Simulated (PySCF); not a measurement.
Gas-phase reaction: 2 SnH2F2 + SnH2 ⇌ 2 SnH3F + SnF2

Computed with PySCF (xtb for GFN2) and rigid-rotor harmonic-oscillator thermochemistry at 1 bar. † marks an energy on the PBE0/def2-TZVP geometry and frequencies; other levels use their own. CCSD(T) freezes the core. All species are closed-shell singlets. Sn: scalar-relativistic def2 core potential, no spin-orbit coupling. SnH2F2, SnH2, SnH3F: computed as isolated molecules; such fragments, hydroxides, amides, oligomers or adducts are transient or little studied in the gas. CCSD(T) isn't extrapolated to the basis-set limit; its ΔH°(298 K) is -106.5 kJ in def2-SVP and -118.2 kJ in def2-TZVPP. The harmonic model lacks anharmonicity and excited electronic states, which grow with temperature; levels with a mode under 35 cm⁻¹ are left out.

```json
[
 {"level": "CCSD(T)/def2-TZVPP†", "ΔE electronic, kJ": "-123", "ΔH°(298 K), kJ": "-118", "ΔS°(298 K), J/K": "-2", "ΔG°(1800 K), kJ": "-108"},
 {"level": "GFN2-xTB", "ΔE electronic, kJ": "-196", "ΔH°(298 K), kJ": "-187", "ΔS°(298 K), J/K": "-10", "ΔG°(1800 K), kJ": "-158"},
 {"level": "PBE/def2-SVP", "ΔE electronic, kJ": "-130", "ΔH°(298 K), kJ": "-125", "ΔS°(298 K), J/K": "-3", "ΔG°(1800 K), kJ": "-114"},
 {"level": "PBE0/def2-QZVP†", "ΔE electronic, kJ": "-130", "ΔH°(298 K), kJ": "-126", "ΔS°(298 K), J/K": "-2", "ΔG°(1800 K), kJ": "-116"},
 {"level": "ωB97X-V/def2-TZVP†", "ΔE electronic, kJ": "-130", "ΔH°(298 K), kJ": "-125", "ΔS°(298 K), J/K": "-2", "ΔG°(1800 K), kJ": "-115"}
]
```
ΔH° is lowest at GFN2-xTB and highest at CCSD(T)/def2-TZVPP†. No reference value is set beside these.
